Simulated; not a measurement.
Species: C$_{6}$H$_{13}$, net charge 0, doublet state. It need not be the lowest isomer of its formula. 
Coordinates optimised at B3LYP-D3(BJ)/def2-TZVP:
SMILES: [CH2]CC(C)CC
```xyz
19

C      2.5410     0.0513    -0.5956
C      1.1479     0.4935    -0.8512
C      0.0874    -0.1998     0.0207
C      0.2830     0.1505     1.4961
C     -1.3214     0.1445    -0.4761
C     -2.4472    -0.6088     0.2279
H      3.3831     0.6992    -0.7945
H      2.7497    -0.9774    -0.3303
H      1.0678     1.5796    -0.7237
H      0.8913     0.3100    -1.9081
H      0.2263    -1.2827    -0.0950
H      1.3040    -0.0636     1.8154
H     -0.3935    -0.4108     2.1409
H      0.0994     1.2162     1.6629
H     -1.3710    -0.0642    -1.5493
H     -1.4793     1.2237    -0.3685
H     -2.2968    -1.6893     0.1605
H     -2.5127    -0.3487     1.2852
H     -3.4132    -0.3798    -0.2257
```
Charge 0, spin multiplicity 2.

Property: atomisation energy (electronic, to ground-state atoms), in kcal/mol. Correlated levels leave the core frozen unless marked. Open shells are spin-unrestricted. Spin-orbit coupling is left out. No relativistic terms. The coupled-cluster limit lacks core correlation, which all-electron functionals hold. Basis-set limits of correlation are two-point, X^-3; Hartree-Fock from the larger set. [CCSD(T)-MP2]/basis is that difference in the basis named.

```
level                            program  atomisation energy (kcal/mol)
------------------------  --------------  -----------------------------
revPBE-D3(BJ)/def2-TZVPD  unnamed + dftd3                         1771.4
```

### Question
Estimate the value at RI-MP2/CBS(cc-pVTZ,cc-pVQZ)+[CCSD(T)-MP2]/cc-pVTZ as computed with an electronic-structure code.

### Answer
1781.3 kcal/mol
